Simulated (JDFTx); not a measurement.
An input for a modified build of JDFTx (Co(0001), linear PCM (GLSSA13), water, 1 M NaF; bohr, hartree) and the course of its log:

```
lattice \
  4.6714031502 2.3357015656 0.0000000000 \
  0.0000000000 4.0455537878 0.0000000000 \
  0.0000000000 0.0000000000 41.5739747418
coords-type Lattice
ion Co 0.6666666668 0.6666666668 -0.1370843180 0
ion Co 0.0000000002 0.0000000002 -0.0456947730 0
ion Co 0.6666666668 0.6666666668 0.0456947730 0
ion Co 0.0000000002 0.0000000002 0.1370843180 0
ion-species pseudo/co_pbe_v1.2.upf
elec-cutoff 20 100
elec-ex-corr gga-PBE
coulomb-interaction Slab 001
coulomb-truncation-embed 0 0 0
kpoint-folding 18 18 1
elec-smearing Fermi 0.004
elec-n-bands 48
spintype z-spin
elec-initial-magnetization 6.8 no
initial-magnetic-moments Co 1.7 1.7 1.7 1.7
elec-initial-charge +0.0528
electronic-scf nIterations 100 energyDiffThreshold 1e-08 mixFraction 0.3
fluid LinearPCM
pcm-variant GLSSA13
fluid-solvent H2O
fluid-cation Na+ 1
fluid-anion F- 1
fluid-minimize nIterations 400 knormThreshold 1e-11
wavefunction read f0.wfns
elec-initial-eigenvals f0.eigenvals
fluid-initial-state f0.fluidState
dump-name f0_q0.$VAR
dump End State Ecomponents EigStats BandEigs Forces ElecDensity IonicPositions Fillings Kpoints Dtot FluidDebug BoundCharge FluidDensity
```

```
[one cycle in 5 is shown, and the last three; fluid-solver lines are left out]
	FillingsUpdate:  mu: -0.094977798  nElectrons: 68.052800  magneticMoment: [ Abs: 7.49198  Tot: +6.75021 ]
SCF: Cycle:  0   F: -593.821598969561705   dF: +9.374e-01   |Residual|: 4.251e-01   |deigs|: 2.585e-03
	FillingsUpdate:  mu: -0.134419599  nElectrons: 68.052800  magneticMoment: [ Abs: 7.58780  Tot: +6.74808 ]
SCF: Cycle:  5   F: -594.759040721451697   dF: -2.716e-03   |Residual|: 1.263e-02   |deigs|: 5.314e-03
	FillingsUpdate:  mu: -0.149953463  nElectrons: 68.052800  magneticMoment: [ Abs: 7.52876  Tot: +6.75897 ]
SCF: Cycle: 10   F: -594.760477240480668   dF: -2.657e-05   |Residual|: 1.635e-03   |deigs|: 2.567e-03
	FillingsUpdate:  mu: -0.153795584  nElectrons: 68.052800  magneticMoment: [ Abs: 7.51709  Tot: +6.76676 ]
SCF: Cycle: 15   F: -594.760519465320044   dF: -1.342e-06   |Residual|: 5.777e-04   |deigs|: 3.220e-04
	FillingsUpdate:  mu: -0.154408746  nElectrons: 68.052800  magneticMoment: [ Abs: 7.51524  Tot: +6.76632 ]
SCF: Cycle: 20   F: -594.760521097968308   dF: +5.777e-07   |Residual|: 5.685e-04   |deigs|: 3.082e-04
	FillingsUpdate:  mu: -0.154528778  nElectrons: 68.052800  magneticMoment: [ Abs: 7.51505  Tot: +6.76528 ]
SCF: Cycle: 25   F: -594.760522079561724   dF: -4.294e-08   |Residual|: 8.287e-05   |deigs|: 1.325e-04
	FillingsUpdate:  mu: -0.154585070  nElectrons: 68.052800  magneticMoment: [ Abs: 7.51512  Tot: +6.76513 ]
SCF: Cycle: 30   F: -594.760522098195793   dF: +1.550e-08   |Residual|: 4.030e-05   |deigs|: 4.226e-05
	FillingsUpdate:  mu: -0.154562848  nElectrons: 68.052800  magneticMoment: [ Abs: 7.51515  Tot: +6.76508 ]
SCF: Cycle: 35   F: -594.760522091100370   dF: +1.154e-08   |Residual|: 8.645e-05   |deigs|: 9.559e-06
	FillingsUpdate:  mu: -0.154584168  nElectrons: 68.052800  magneticMoment: [ Abs: 7.51516  Tot: +6.76507 ]
SCF: Cycle: 40   F: -594.760521810576734   dF: -6.712e-09   |Residual|: 2.897e-04   |deigs|: 4.867e-06
	FillingsUpdate:  mu: -0.154590823  nElectrons: 68.052800  magneticMoment: [ Abs: 7.51517  Tot: +6.76507 ]
SCF: Cycle: 45   F: -594.760522059242135   dF: +9.815e-09   |Residual|: 9.953e-05   |deigs|: 2.506e-05
	FillingsUpdate:  mu: -0.154574223  nElectrons: 68.052800  magneticMoment: [ Abs: 7.51514  Tot: +6.76506 ]
SCF: Cycle: 50   F: -594.760522101292054   dF: -2.375e-08   |Residual|: 6.218e-05   |deigs|: 1.735e-05
	FillingsUpdate:  mu: -0.154578460  nElectrons: 68.052800  magneticMoment: [ Abs: 7.51515  Tot: +6.76506 ]
SCF: Cycle: 55   F: -594.760522091595590   dF: +2.477e-08   |Residual|: 6.853e-05   |deigs|: 9.252e-06
	FillingsUpdate:  mu: -0.154562538  nElectrons: 68.052800  magneticMoment: [ Abs: 7.51515  Tot: +6.76505 ]
SCF: Cycle: 60   F: -594.760522107862812   dF: +3.159e-09   |Residual|: 3.725e-05   |deigs|: 4.033e-06
	FillingsUpdate:  mu: -0.154563314  nElectrons: 68.052800  magneticMoment: [ Abs: 7.51515  Tot: +6.76505 ]
SCF: Cycle: 65   F: -594.760522113528509   dF: -1.337e-08   |Residual|: 4.074e-05   |deigs|: 1.160e-05
	FillingsUpdate:  mu: -0.154551168  nElectrons: 68.052800  magneticMoment: [ Abs: 7.51515  Tot: +6.76505 ]
SCF: Cycle: 70   F: -594.760522109463523   dF: +4.407e-09   |Residual|: 2.310e-05   |deigs|: 6.278e-06
	FillingsUpdate:  mu: -0.154564648  nElectrons: 68.052800  magneticMoment: [ Abs: 7.51515  Tot: +6.76505 ]
SCF: Cycle: 75   F: -594.760522101923925   dF: -8.049e-09   |Residual|: 6.743e-05   |deigs|: 1.006e-05
	FillingsUpdate:  mu: -0.154572349  nElectrons: 68.052800  magneticMoment: [ Abs: 7.51515  Tot: +6.76505 ]
SCF: Cycle: 80   F: -594.760522110108695   dF: +6.144e-09   |Residual|: 4.581e-05   |deigs|: 1.410e-05
	FillingsUpdate:  mu: -0.154574680  nElectrons: 68.052800  magneticMoment: [ Abs: 7.51515  Tot: +6.76505 ]
SCF: Cycle: 85   F: -594.760522065657142   dF: -2.673e-09   |Residual|: 1.149e-04   |deigs|: 5.934e-07
	FillingsUpdate:  mu: -0.154562556  nElectrons: 68.052800  magneticMoment: [ Abs: 7.51515  Tot: +6.76505 ]
SCF: Cycle: 90   F: -594.760522105996642   dF: -4.379e-09   |Residual|: 6.411e-05   |deigs|: 1.038e-05
	FillingsUpdate:  mu: -0.154556167  nElectrons: 68.052800  magneticMoment: [ Abs: 7.51515  Tot: +6.76505 ]
SCF: Cycle: 95   F: -594.760522110668262   dF: -2.791e-08   |Residual|: 4.971e-05   |deigs|: 2.499e-05
	FillingsUpdate:  mu: -0.154574511  nElectrons: 68.052800  magneticMoment: [ Abs: 7.51515  Tot: +6.76505 ]
SCF: Cycle: 97   F: -594.760522052350666   dF: +6.364e-08   |Residual|: 1.309e-04   |deigs|: 2.042e-05
	FillingsUpdate:  mu: -0.154570029  nElectrons: 68.052800  magneticMoment: [ Abs: 7.51515  Tot: +6.76505 ]
SCF: Cycle: 98   F: -594.760522102386631   dF: -5.004e-08   |Residual|: 6.291e-05   |deigs|: 4.663e-06
	FillingsUpdate:  mu: -0.154563274  nElectrons: 68.052800  magneticMoment: [ Abs: 7.51515  Tot: +6.76505 ]
SCF: Cycle: 99   F: -594.760522110611419   dF: -8.225e-09   |Residual|: 5.205e-05   |deigs|: 6.663e-06
SCF: None of the convergence criteria satisfied after 100 iterations.
IonicMinimize: Iter:   0  F: -594.760522110611419  |grad|_K:  0.000e+00
IonicMinimize: Converged (|grad|_K<1.000000e-04).
```

This run gave no converged result. The loop ran out of cycles short of its threshold. It has stalled and not diverged: the last ten energies span 6e-08 Ha, so the total is near its end, but levels, forces and charges aren't shown converged.
